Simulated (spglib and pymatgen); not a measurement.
Space group P6₃mc (No. 186); a = 4.5994 Å, b = 4.5994 Å, c = 7.3906 Å, α = 90.00°, β = 90.00°, γ = 120.00°

| atom | site | symmetry | x | y | z |
|---|---|---|---|---|---|
| Ho | 2a | 3m. | 0.0000 | 0.0000 | 0.2478 |
| Sn | 2b | 3m. | 0.3333 | 0.6667 | 0.4757 |
| Au | 2b | 3m. | 0.3333 | 0.6667 | 0.0827 |

**Question.** List all atoms of the conventional cell.

**Answer.** 6 atoms, in fractional coordinates:

| atom | x | y | z |
|---|---|---|---|
| Ho | 0.0000 | 0.0000 | 0.2478 |
| Ho | 0.0000 | 0.0000 | 0.7478 |
| Sn | 0.3333 | 0.6667 | 0.4757 |
| Sn | 0.6667 | 0.3333 | 0.9757 |
| Au | 0.3333 | 0.6667 | 0.0827 |
| Au | 0.6667 | 0.3333 | 0.5827 |

Structure: Materials Project mp-568814, relaxed with DFT. Worked out with spglib and pymatgen to 0.01 Å.
